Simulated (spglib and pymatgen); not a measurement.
# TaMoN in P4/nmm

Space group P4/nmm, origin choice 1 (No. 129); a = b = 3.095 Å, c = 7.866 Å, α = β = γ = 90.00°

```json
[
 {"atom": "Ta", "site": "2c", "symmetry": "4mm", "x": "0.5000", "y": "0.0000", "z": "0.3352"},
 {"atom": "Mo", "site": "2c", "symmetry": "4mm", "x": "0.0000", "y": "0.5000", "z": "0.0974"},
 {"atom": "N", "site": "2c", "symmetry": "4mm", "x": "0.0000", "y": "0.5000", "z": "0.3764"}
]
```

**Question.** List all atoms of the conventional cell.

**Answer.** 6 atoms, in fractional coordinates:

```json
[
 {"atom": "Ta", "x": "0.0000", "y": "0.5000", "z": "0.6648"},
 {"atom": "Ta", "x": "0.5000", "y": "0.0000", "z": "0.3352"},
 {"atom": "Mo", "x": "0.0000", "y": "0.5000", "z": "0.0974"},
 {"atom": "Mo", "x": "0.5000", "y": "0.0000", "z": "0.9026"},
 {"atom": "N", "x": "0.0000", "y": "0.5000", "z": "0.3764"},
 {"atom": "N", "x": "0.5000", "y": "0.0000", "z": "0.6236"}
]
```

Structure: Materials Project mp-9587, relaxed with DFT. By spglib and pymatgen, symprec 0.01 Å.
